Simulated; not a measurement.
Input (BHLYP/def2-TZVPD):

Input for the program:
```yaml
crystal:
  periodic: [false, false, false]
  atoms:
    - {symbol: Na, position_ang: [-2.23456934, -0.77125233, 0.02929713]}
    - {symbol: Na, position_ang: [2.23433441, -0.77220909, -0.02077203]}
    - {symbol: Na, position_ang: [0.00023493, 1.54346142, -0.00852510]}
basis:
  gaussian:
    orbitals: def2-TZVPD
hamiltonian:
  xc: {name: BHLYP}
magnetization: {spin_polarized: true, initial_magnetization: 1}
output: {forces: true}
```

End of the output:

```
integrals: 0.06 GiB planned
939 factors; integrals over basis functions are off by at most 3.4e-4 eV
mean field: 0.51 GiB planned
mean field evaluation 1: about -13247.4594 eV, gradient 3.3e0 eV
mean field evaluation 2: about -13247.5301 eV, gradient 1.1e0 eV
mean field evaluation 4: about -13247.5404 eV, gradient 2.2e-1 eV
mean field evaluation 8: about -13247.5446 eV, gradient 1.5e-2 eV
mean field evaluation 16: about -13247.5447 eV, gradient 5.9e-4 eV
mean field evaluation 32: about -13247.4485 eV, gradient 9.3e-1 eV
mean field -13247.54467006 eV, -486.8382871163 hartree, gradient 3.0e-5 eV, S^2 0.782993; 5 other end points of the search recorded, 0 dependent functions left out
the calculation of the forces begins
reference -13247.54482615 eV, -486.8382928528 hartree; 17, 16 occupied and 88, 89 virtual orbitals, 939 factors
Total energy: -13247.54482615 eV, -486.8382928528 hartree
Atom 0 at    -2.234569    -0.771252     0.029297 Å, force    -0.012555    -0.003878     0.000162 eV/Å
Atom 1 at     2.234334    -0.772209    -0.020772 Å, force     0.012554    -0.003883    -0.000119 eV/Å
Atom 2 at     0.000235     1.543461    -0.008525 Å, force     0.000001     0.007761    -0.000043 eV/Å
Dipole moment:    -0.000006    -0.036289     0.000200 e Å
```

It need not be the lowest isomer of its formula.
